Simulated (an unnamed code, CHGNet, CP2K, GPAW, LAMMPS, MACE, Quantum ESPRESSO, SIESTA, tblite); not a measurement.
# Running glassy 63GeO2-37Al2O3 (mol %) (112 atoms) with CP2K, part 3 of 3

How do the settings of CP2K change the result for glassy 63GeO2-37Al2O3 (mol %) (112 atoms)? A plane-wave run serves as the yardstick.

Program: CP2K 2026.2; the method stands at each step. Banners, paths, timers and routine set-up lines are dropped from the logs unmarked, and long logs keep their key lines alone; longer cuts are marked.

So far. Step 5 (PBE, DZVP-MOLOPT-SR, 600/50 Ry, SIGN filter 1e-04, SCF …): Against the first run (7.4 %), the force difference from the reference is 10 % (6 SCF steps against 66).

**6. PBE, SZV-MOLOPT-SR, 600/50 Ry, OT CG**

Method: Kohn-Sham DFT, PBE, GTH-PBE pseudopotentials, Gaussian and plane waves, SZV-MOLOPT-SR-GTH, orbital transformation.

File input.inp:

```
&GLOBAL
  PROJECT cell
  RUN_TYPE ENERGY_FORCE
  PRINT_LEVEL LOW
&END GLOBAL
&FORCE_EVAL
  METHOD QS
  STRESS_TENSOR ANALYTICAL
  &DFT
    BASIS_SET_FILE_NAME BASIS_MOLOPT
    POTENTIAL_FILE_NAME GTH_POTENTIALS
    &MGRID
      CUTOFF 600
      REL_CUTOFF 50
      NGRIDS 5
    &END MGRID
    &QS
      EPS_DEFAULT 1.0E-12
    &END QS
    &SCF
      SCF_GUESS ATOMIC
      EPS_SCF 1.0E-06
      MAX_SCF 30
      &OT
        MINIMIZER CG
        PRECONDITIONER FULL_ALL
        ENERGY_GAP 0.001
      &END OT
      &OUTER_SCF
        EPS_SCF 1.0E-06
        MAX_SCF 8
      &END OUTER_SCF
      &PRINT
        &RESTART OFF
        &END RESTART
      &END PRINT
    &END SCF
    &XC
      &XC_FUNCTIONAL PBE
      &END XC_FUNCTIONAL
    &END XC
    &PRINT
      &MULLIKEN ON
      &END MULLIKEN
      &LOWDIN ON
      &END LOWDIN
      &MO_CUBES
        NHOMO 1
        NLUMO 4
        WRITE_CUBE F
      &END MO_CUBES
    &END PRINT
  &END DFT
  &SUBSYS
    &CELL
      A 11.36488 0.00000 0.00000
      B 0.00000 11.36488 0.00000
      C 0.00000 0.00000 11.36488
    &END CELL
    &TOPOLOGY
      COORD_FILE_NAME structure.xyz
      COORD_FILE_FORMAT XYZ
    &END TOPOLOGY
    &KIND Ge
      BASIS_SET SZV-MOLOPT-SR-GTH-q4
      POTENTIAL GTH-PBE-q4
    &END KIND
    &KIND Al
      BASIS_SET SZV-MOLOPT-SR-GTH-q3
      POTENTIAL GTH-PBE-q3
    &END KIND
    &KIND O
      BASIS_SET SZV-MOLOPT-SR-GTH-q6
      POTENTIAL GTH-PBE-q6
    &END KIND
  &END SUBSYS
  &PRINT
    &FORCES ON
    &END FORCES
    &STRESS_TENSOR ON
    &END STRESS_TENSOR
  &END PRINT
&END FORCE_EVAL
```

File structure.xyz:

```xyz
112

[... 112 atom lines left out: the same atoms as in the first run ...]
```

Started as:

```
$ OMP_NUM_THREADS=2 cp2k.psmp -i input.inp > output.txt
```

Numbers of over 12 decimals in the logs are rounded to 6 here.

Output:

```text
CP2K| version string:                                       CP2K version 2026.2
 CP2K| Input file name                                                 input.inp
 GLOBAL| Basis set file name                                        BASIS_MOLOPT
 GLOBAL| Potential file name                                      GTH_POTENTIALS
 GLOBAL| Run type                                                   ENERGY_FORCE
 GLOBAL| Total number of message passing processes                             1
 GLOBAL| Number of threads for this process                                    2
 TOTAL NUMBERS AND MAXIMUM NUMBERS
  Total number of            - Atomic kinds:                                   3
                             - Atoms:                                        112
[... lines left out ...]
 Number of electrons:                                                        568
[... lines left out ...]
  Step     Update method    Convergence         Total energy    Change
[... lines left out ...]
  Total energy:                                             -1256.542225
[... lines left out ...]
  Step     Update method    Convergence         Total energy    Change
[... lines left out ...]
  *** SCF run converged in     5 steps ***
[... lines left out ...]
  Total energy:                                             -1256.543102
[... lines left out ...]
  outer SCF loop converged in   2 iterations or   68 steps
[... lines left out ...]
     112     O        3          6.640720                             -0.640720
 # Total charge                            568.000000                  0.000000
  Eigenvalues of the occupied subspace spin            1
      -0.64266134     -0.61825077     -0.61582778     -0.61176769
      -0.61051585     -0.60566697     -0.60105666     -0.59369625
      -0.59148123     -0.58777765     -0.58580516     -0.58097406
[...]
0.14786814      0.14915517      0.15251634      0.15990607
 Fermi Energy [eV] :    4.351265
  Using OT eigensolver for additional unoccupied orbitals spin            1
  Lowest Eigenvalues of the unoccupied subspace spin            1
 OT| Eigensolver reached convergence in 101 iterations
       0.24188804      0.28872684      0.30077088      0.30681914
 HOMO - LUMO gap [eV] :    2.230843
 ENERGY| Total FORCE_EVAL ( QS ) energy [hartree]          -1256.543102
 FORCES| Atomic forces [hartree/bohr]
 FORCES|   Atom     x               y               z               |f|
 FORCES|      1 -5.40801758E-03  2.60693849E-02 -1.66319637E-02   3.13923828E-02
 FORCES|      2  4.97500483E-04  1.25240247E-02 -4.78603090E-02   4.94743153E-02
 FORCES|      3  5.19331465E-02  3.03710686E-02  1.19740448E-02   6.13419209E-02
[...]
FORCES|    111 -7.13344456E-03 -2.03895391E-02 -2.32248384E-02   3.17176994E-02
 FORCES|    112 -2.70204972E-02  4.23469994E-02 -3.67804278E-02   6.22589391E-02
 FORCES| Sum     2.84709672E-03  1.68397545E-03 -1.36897398E-03
 FORCES| Total atomic force                                       3.57991938E-03
 STRESS| Analytical stress tensor [bar]
 STRESS|                        x                   y                   z
 STRESS|      x        2.18886599697E+05  -1.43329141678E+03  -6.70714155351E+03
 STRESS|      y       -1.43329141678E+03   2.30319296671E+05   5.84745202624E+03
 STRESS|      z       -6.70714155351E+03   5.84745202624E+03   2.35672860658E+05
 STRESS| 1/3 Trace                                             2.28292919009E+05
```

Against the reference:

* r.m.s. force component: 1.431 eV/Å
* r.m.s. difference of force components: 359.8 meV/Å
* longest difference of force vectors: 1644 meV/Å
* force difference over r.m.s. force: 29.84 %
* slope of forces against the reference's: 1.159
* correlation of force components: 0.9771
* gap (highest filled to lowest empty level): 2.231 eV
* gap difference: -0.4048 eV
* pressure: 22.83 GPa
* pressure difference: 11.99 GPa

This is a coarse setting, run to see what it loses.

Against the first run (7.4 %), the force difference from the reference is 30 %, with 448 basis functions against 1456: the smaller basis costs accuracy.

**7. All runs compared**

Differences are against the plane-wave reference, forces as r.m.s. over components; share is that over the reference's r.m.s. force, slope the least-squares factor from reference forces to these. Total energies of different programs have different zeros and aren't compared.

```
                                                                       run  Δ force, r.m.s. (meV/Å)  share (%)  slope  Δ pressure (GPa)  Δ gap (eV)
                                                                 reference                        -          -      -                 -           -
                                CP2K PBE, DZVP-MOLOPT-SR, 600/50 Ry, OT CG                     88.8       7.36  0.988           -0.0973      -0.126
                                                    CP2K GFN1-xTB, OT DIIS                      638       52.9  0.709             -21.7           -
         CP2K PBE, DZVP-MOLOPT-SR, 600/50 Ry, SIGN filter 1e-07, SCF 1e-07                     90.8       7.53  0.990           -0.0953           -
CP2K PBE, DZVP-MOLOPT-SR, 600/50 Ry, SIGN filter 1e-04, SCF 1e-05 (coarse)                      122       10.1  0.996            -0.086           -
                        CP2K PBE, SZV-MOLOPT-SR, 600/50 Ry, OT CG (coarse)                      360       29.8  1.159              12.0      -0.405
```

Rows marked coarse were listed beforehand as settings not expected to be converged; some can still land near the reference.

Mean charges by element (e), by run and scheme:

```
                                                              run    scheme     Ge     Al      O
                                                        reference    Löwdin  +1.64  +1.38  -0.80
                       CP2K PBE, DZVP-MOLOPT-SR, 600/50 Ry, OT CG  Mulliken  +1.42  +1.00  -0.69
                                           CP2K GFN1-xTB, OT DIIS  Mulliken  +1.02  +1.39  -0.70
CP2K PBE, DZVP-MOLOPT-SR, 600/50 Ry, SIGN filter 1e-07, SCF 1e-07  Mulliken  +1.42  +1.00  -0.69
```

The reference's Löwdin charges lack the electrons that the projection spills, 0.042 e an atom on average.

Within one program, basis, potentials and functional, energies share a zero. Each run against its twin at the usual cutoff or grid and solver:

```
                                                              run                              twin  Δ energy (meV/atom)  Δ force, r.m.s. (meV/Å)
CP2K PBE, DZVP-MOLOPT-SR, 600/50 Ry, SIGN filter 1e-07, SCF 1e-07  DZVP-MOLOPT-SR, 600/50 Ry, OT CG               0.0029                     8.70
CP2K PBE, DZVP-MOLOPT-SR, 600/50 Ry, SIGN filter 1e-04, SCF 1e-05  DZVP-MOLOPT-SR, 600/50 Ry, OT CG                -1.10                     60.8
```

**8. Outcome**

| Property | Result |
| --- | --- |
| nearest in forces | CP2K PBE, DZVP-MOLOPT-SR, 600/50 Ry, OT CG, 7.4 % |

**Reading.** The PBE runs in local orbitals, coarse settings apart, differ by 7.4 % (CP2K PBE, DZVP-MOLOPT-SR, 600/50 Ry, OT CG) to 7.5 % (CP2K PBE, DZVP-MOLOPT-SR, 600/50 Ry, SIGN filter 1e-07, SCF 1e-07); basis, grid and potentials can all enter. Tight binding differs by 53 % (CP2K GFN1-xTB, OT DIIS); it is another model, with fitted parameters of its own, and the xTB methods hold dispersion. Runs with settings chosen to be coarse differ by 10 % (CP2K PBE, DZVP-MOLOPT-SR, 600/50 Ry, SIGN filter 1e-04, SCF 1e-05) to 30 % (CP2K PBE, SZV-MOLOPT-SR, 600/50 Ry, OT CG), their programs' other errors included. CP2K GFN1-xTB, OT DIIS: its pressure misses by -21.7 GPa. CP2K PBE, SZV-MOLOPT-SR, 600/50 Ry, OT CG stiffens the forces by a factor of 1.16 while following their directions (correlation 0.977). At the same functional, gaps differ from the reference's 2.64 eV by between -0.40 and -0.13 eV. In pressure, CP2K PBE, SZV-MOLOPT-SR, 600/50 Ry, OT CG misses by +12.0 GPa, at the same functional. Charges hang on model, scheme and program or settings: among these rows the mean for Ge runs from +1.02 to +1.64 e. With SIGN, tightening the sparsity filter from 1e-04 to 1e-07, and the SCF threshold with it, takes the force difference from the cubic solver from 61 to 8.7 meV/Å. Periodic xTB results under one method name differ between programs and library versions. The potentials hold different valence shells: 758 electrons in the reference, 568 in CP2K with SZV-MOLOPT-SR; this bears on differences. The quench rate of 20 K/ps is many orders above laboratory rates, so the cell is likely richer in defects and strain than a real sample. The network of bonds at the start is that of the classical potential that made the cell, and needn't be the one that DFT or experiment would give. The electronic-structure runs sample only Γ, in a cell whose shortest periodic width is 11 Å.

[Also dropped from logs without a mark: logging warnings of Python, and SIESTA's first energy breakdown and zero terms.]

[Logs are printed without paths, hosts, clocks, repeated set-up lines and the standing remarks that a program may print on its own settings, such as how far it seeks lower states.]

[Hosts, paths, dates, database ids (printed as entryN), source tags and the programs' standing remarks are cut or masked in the printed files.]

[This study's Quantum ESPRESSO runs used version 7.5.]
